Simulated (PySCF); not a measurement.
C2H7ClOSn, SMILES C([O][SnH2][Cl])C. Heavy atoms are numbered as in [SnH2:1]([Cl:2])[O:3][CH2:4][CH3:5]. Hydrogens are named by the atom that carries them.

Geometry: B3LYP-D3(BJ)/def2-SVP. The def2 effective core potentials stand for the cores of Sn; spin–orbit coupling is left out. Other conformers were not sampled.

Level of theory: r2SCAN/def2-TZVP (PySCF).

ESP charges are fitted to the potential on shells at 1.4 to 2.0 van der Waals radii. Atomic charges (e), one atom of each kind:

```
atom        Löwdin  ESP fit  Mulliken
----------  ------  -------  --------
Sn1 (SnH2)    0.32      ___      0.81
Cl2          -0.01    -0.24     -0.40
O3           -0.11    -0.39     -0.54
C4 (CH2)     -0.39      ___      0.01
C5 (CH3)     -0.31      ___     -0.29
H on Sn1     -0.04     0.00     -0.03
H on C4       0.11     0.00      0.07
H on C5       0.12      ___      0.10
```

What belongs in the gaps? (The exact figures need the calculation; the answer reports its results.)


- Sn1 (SnH2), ESP fit: 0.44
- C4 (CH2), ESP fit: 0.32
- C5 (CH3), ESP fit: -0.50
- H on C5, ESP fit: 0.14
